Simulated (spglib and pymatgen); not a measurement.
Simulated powder pattern, Fe Kα, λ = 1.93735 Å (kinematic, ideal powder, no thermal factors, no anomalous dispersion; the 14 strongest lines at most, above 1 %, up to 2θ = 90°):

| 2θ (°) | I/Imax (%) |
|---|---|
| 19.07 | 20 |
| 22.06 | 9.9 |
| 31.40 | 15 |
| 37.00 | 8.0 |
| 38.71 | 100 |
| 45.00 | 93 |
| 50.66 | 3.4 |
| 55.89 | 5.9 |
| 59.61 | 3.7 |
| 65.52 | 55 |
| 68.94 | 3.3 |
| 74.46 | 2.5 |
| 78.77 | 31 |
| 83.02 | 19 |

Task: Pick the candidate that matches the pattern.
A. K2LiScCl6, Fm-3m (No. 225), a = b = c = 10.1260 Å, α = β = γ = 90.00°
B. K2LiInCl6, Fm-3m (No. 225), a = b = c = 10.2305 Å, α = β = γ = 90.00°
C. Cs2LiScCl6, Fm-3m (No. 225), a = b = c = 10.4119 Å, α = β = γ = 90.00°
D. K2LiDyCl6, Fm-3m (No. 225), a = b = c = 10.3791 Å, α = β = γ = 90.00°

Result: A, K2LiScCl6, Fm-3m (No. 225), a = b = c = 10.1260 Å, α = β = γ = 90.00°

Other candidates: K2LiDyCl6, DFT-relaxed, Materials Project mp-1111259; K2LiInCl6, DFT-relaxed, Materials Project mp-1111672; Cs2LiScCl6, DFT-relaxed, Materials Project mp-1113004.

Coordinates from mp-1111932 of the Materials Project (computed, not measured). Analysis: spglib and pymatgen, 0.01 Å.
